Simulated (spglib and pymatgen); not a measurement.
Space group R-3, hexagonal axes (No. 148); a = b = 8.853 Å, c = 24.148 Å, α = β = 90.00°, γ = 120.00°

```csv
atom,site,symmetry,x,y,z
Ba,3a,-3.,0.0000,0.0000,0.0000
Zr,6c,3.,0.0000,0.0000,0.3545
Zr,6c,3.,0.0000,0.0000,0.1510
P,18f,1,0.3782,0.0496,0.0816
O,18f,1,0.4489,0.1744,0.0315
O,18f,1,0.1809,0.1998,0.1988
O,18f,1,0.1877,0.0079,0.0922
O,18f,1,0.0456,0.2131,0.4022
```

### Question
Can this crystal be polar, piezoelectric or chiral, and how many independent tensor components has it?

### Answer
- Point group: -3
- Centre of inversion: yes
- Chiral (Sohncke) group: no
- Spontaneous polarisation: forbidden
- Dielectric tensor: 2 independent; non-zero ε11, ε22, ε33
- Piezoelectric tensor: all zero
- Elastic tensor: 7 independent; non-zero C11, C12, C13, C14, C15, C22, C23, C24, C25, C33, C44, C46, C55, C56, C66

(Cartesian frame: a along x, b in the xy plane; Voigt indices.)

Coordinates from mp-560308 of the Materials Project (computed, not measured). Worked out with spglib and pymatgen to 0.01 Å.
